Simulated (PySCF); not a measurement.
Gas-phase reaction: 3 GeHCl + 2 Cl2 = GeH3Cl + 2 GeCl3

Computed with PySCF and rigid-rotor harmonic-oscillator thermochemistry at 1 bar. † marks an energy on the PBE0/def2-TZVP geometry and frequencies. MP2 freezes the core. Open shells (unrestricted): GeCl3 (multiplicity 2); the rest are closed-shell singlets. B3LYP is the form with VWN-RPA correlation. Ge: all electrons, no relativistic terms. GeHCl, GeCl3: computed as isolated molecules; such fragments, hydroxides, amides, oligomers or adducts are transient or little studied in the gas. MP2 isn't extrapolated to the basis-set limit.

LDA/def2-TZVP† gives ΔH°(298 K) = -749 kJ.

### Question
What do ωB97M-V/def2-TZVP†, B3LYP/def2-TZVP†, MP2/def2-TZVPP† give?

### Answer
ωB97M-V/def2-TZVP†: -701 kJ; B3LYP/def2-TZVP†: -654 kJ; MP2/def2-TZVPP†: -797 kJ. For scale, ΔH°(298 K) is -749 kJ at this level, -701 kJ at ωB97M-V/def2-TZVP†, and runs from -819 to -463 kJ over the 19 levels computed.
